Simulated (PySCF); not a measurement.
Gas-phase reaction: 3 GaF + O → Ga₂O + GaF₃

Energies from PySCF (xtb for GFN2), thermal terms from the rigid-rotor harmonic-oscillator model, ideal gas at 1 bar. † marks an energy on the PBE0/def2-TZVP geometry and frequencies; other levels use their own. CCSD(T) freezes the core. 6-31G* has spherical d functions here. Open shells (unrestricted): O (multiplicity 3); the rest are closed-shell singlets. GFN2 has no spin-polarisation term. Spin-orbit splitting is ignored; it lowers the true energy and changes the entropy of O. Ga: all electrons, no relativistic terms. CCSD(T) isn't extrapolated to the basis-set limit.

| level | ΔH°(298 K), kJ |
|---|---|
| CCSD(T)/def2-TZVPP† | -539 |
| GFN2-xTB | ? |
| HF/6-31G* | ? |
| PBE0/def2-QZVP† | -513 |
| PBE0/def2-SVP† | -525 |

Q: Some entries are withheld; supply them.

A: 
- GFN2-xTB, ΔH°(298 K), kJ: -650
- HF/6-31G*, ΔH°(298 K), kJ: -288
